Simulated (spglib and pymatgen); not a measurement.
**Rb3NaRe2O9: a form to analyse**

```yaml
crystal:
  lattice:
    - [6.25424, 0.00000, 0.00000]
    - [-3.12712, 5.41633, 0.00000]
    - [0.00000, 0.00000, 14.63328]
  atoms:
    - { symbol: Rb, position: [0.66667, 0.33333, 0.60413] }
    - { symbol: Rb, position: [0.33333, 0.66667, 0.39587] }
    - { symbol: Rb, position: [0.33333, 0.66667, 0.10413] }
    - { symbol: Rb, position: [0.66667, 0.33333, 0.89587] }
    - { symbol: Rb, position: [0.00000, 0.00000, 0.75000] }
    - { symbol: Rb, position: [0.00000, 0.00000, 0.25000] }
    - { symbol: Na, position: [0.00000, 0.00000, 0.50000] }
    - { symbol: Na, position: [0.00000, 0.00000, 0.00000] }
    - { symbol: Re, position: [0.66667, 0.33333, 0.14997] }
    - { symbol: Re, position: [0.33333, 0.66667, 0.85003] }
    - { symbol: Re, position: [0.33333, 0.66667, 0.64997] }
    - { symbol: Re, position: [0.66667, 0.33333, 0.35003] }
    - { symbol: O, position: [0.06771, 0.53385, 0.75000] }
    - { symbol: O, position: [0.93229, 0.46615, 0.25000] }
    - { symbol: O, position: [0.53385, 0.06771, 0.25000] }
    - { symbol: O, position: [0.46614, 0.93229, 0.75000] }
    - { symbol: O, position: [0.46615, 0.53385, 0.75000] }
    - { symbol: O, position: [0.53385, 0.46614, 0.25000] }
    - { symbol: O, position: [0.37194, 0.18597, 0.09345] }
    - { symbol: O, position: [0.62806, 0.81403, 0.90655] }
    - { symbol: O, position: [0.18597, 0.37194, 0.59345] }
    - { symbol: O, position: [0.81403, 0.62806, 0.40655] }
    - { symbol: O, position: [0.81403, 0.18597, 0.09345] }
    - { symbol: O, position: [0.18597, 0.81403, 0.90655] }
    - { symbol: O, position: [0.62806, 0.81403, 0.59345] }
    - { symbol: O, position: [0.37194, 0.18597, 0.40655] }
    - { symbol: O, position: [0.81403, 0.62806, 0.09345] }
    - { symbol: O, position: [0.18597, 0.37194, 0.90655] }
    - { symbol: O, position: [0.18597, 0.81403, 0.59345] }
    - { symbol: O, position: [0.81403, 0.18597, 0.40655] }
```

### Question
Convert this structure to an XYZ file.

### Answer

```xyz
30
Lattice="6.2542 0.0000 0.0000 -3.1271 5.4163 0.0000 0.0000 0.0000 14.6333" Properties=species:S:1:pos:R:3 pbc="T T T"
Rb     3.1271     1.8054     8.8404
Rb     0.0000     3.6109     5.7929
Rb     0.0000     3.6109     1.5238
Rb     3.1271     1.8054    13.1095
Rb     0.0000     0.0000    10.9750
Rb     0.0000     0.0000     3.6583
Na     0.0000     0.0000     7.3166
Na     0.0000     0.0000     0.0000
Re     3.1271     1.8054     2.1946
Re     0.0000     3.6109    12.4387
Re     0.0000     3.6109     9.5112
Re     3.1271     1.8054     5.1221
O     -1.2460     2.8915    10.9750
O      4.3731     2.5248     3.6583
O      3.1271     0.3667     3.6583
O      0.0000     5.0496    10.9750
O      1.2460     2.8915    10.9750
O      1.8812     2.5248     3.6583
O      1.7447     1.0073     1.3675
O      1.3825     4.4091    13.2658
O      0.0000     2.0146     8.6841
O      3.1271     3.4018     5.9492
O      4.5096     1.0073     1.3675
O     -1.3825     4.4091    13.2658
O      1.3825     4.4091     8.6841
O      1.7447     1.0073     5.9492
O      3.1271     3.4018     1.3675
O      0.0000     2.0146    13.2658
O     -1.3825     4.4091     8.6841
O      4.5096     1.0073     5.9492
```

Coordinates from mp-1209462 of the Materials Project (computed, not measured). Worked out with spglib and pymatgen to 0.01 Å.
